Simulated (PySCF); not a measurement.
Computed shifts of a molecule C₃H₃BrF₂, HF/pcSseg-1 run with PySCF, GIAO, gas phase, atoms alike by connectivity averaged where their shifts nearly agree, in ppm (number of nuclei): ¹³C: 159.4 (1), 148.7 (1), 15.9 (1). ¹⁹F: -119.0 (1), -122.3 (1). ¹H: 2.60 (3). References: ¹³C against TMS (σ = 192.6 ppm); ¹⁹F against CFCl3 (σ = 238.5 ppm); ¹H against TMS (σ = 31.99 ppm), references at their B3LYP-D3(BJ)/def2-TZVP geometries, non-relativistic (without spin–orbit terms, shifts of atoms bonded to Cl or Br come out too high). Geometry optimised at B3LYP-D3(BJ)/def2-SVP. One conformer was computed; it need not be the lowest.

Problem. Identify the compound among the candidates.
A) FC(F)/C=C\Br
B) C/C(F)=C(\F)Br
C) F[C@@H]1[C@H](F)[C@H]1Br
D) F[C@H]1C[C@]1(F)Br

Solution. B, C/C(F)=C(\F)Br
